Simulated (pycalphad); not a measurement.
CALPHAD calculation (pycalphad, COST 507 light-alloy database (1999)), 1 atm. These are 1990s assessments: newer ones move some temperatures and phases. Kinetics are ignored, which matters at the lower temperatures.

# Ti-6.52Ta (at.%): equilibrium cooling sequence

| T (K) | phases above | phases below |
|---|---|---|
| 2022.1 | liquid | bcc + liquid |
| 1992.7 | bcc + liquid | bcc |
| 1064.5 | bcc | bcc + hcp |

Changes were sought between steps of 50 K, so a narrower field can be missed.
